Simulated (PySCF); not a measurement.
Gas-phase reaction: 2 Al(CH3)F2 + 3 CH3CHF2 = 2 Al(CH3)2F + 2 CF4 + 2 CH3

Method: PySCF energies plus ideal-gas RRHO corrections (1 bar). † marks an energy on the PBE0/def2-TZVP geometry and frequencies; other levels use their own. CCSD(T) freezes the core. Open shells (unrestricted): CH3 (multiplicity 2); the rest are closed-shell singlets. B3LYP is the form with VWN-RPA correlation. Al(CH3)F2, Al(CH3)2F: computed as isolated molecules; such fragments, hydroxides, amides, oligomers or adducts are transient or little studied in the gas. CCSD(T) isn't extrapolated to the basis-set limit.

```json
[
 {"level": "B3LYP/def2-TZVP†", "ΔH°(298 K), kJ": "(withheld)"},
 {"level": "CCSD(T)/def2-SVP†", "ΔH°(298 K), kJ": "(withheld)"},
 {"level": "CCSD(T)/def2-TZVPP†", "ΔH°(298 K), kJ": "685"},
 {"level": "HF/def2-TZVP†", "ΔH°(298 K), kJ": "560"},
 {"level": "PBE/def2-SVP", "ΔH°(298 K), kJ": "616"},
 {"level": "PBE/def2-TZVP†", "ΔH°(298 K), kJ": "(withheld)"},
 {"level": "PBE0/def2-QZVP†", "ΔH°(298 K), kJ": "670"},
 {"level": "PBE0/def2-SVP†", "ΔH°(298 K), kJ": "610"},
 {"level": "PBE0/def2-TZVP", "ΔH°(298 K), kJ": "(withheld)"},
 {"level": "r2SCAN/def2-TZVP†", "ΔH°(298 K), kJ": "640"}
]
```

Problem. Some entries are withheld; supply them.

Solution. 
- B3LYP/def2-TZVP†, ΔH°(298 K), kJ: 684
- CCSD(T)/def2-SVP†, ΔH°(298 K), kJ: 636
- PBE/def2-TZVP†, ΔH°(298 K), kJ: 672
- PBE0/def2-TZVP, ΔH°(298 K), kJ: 661
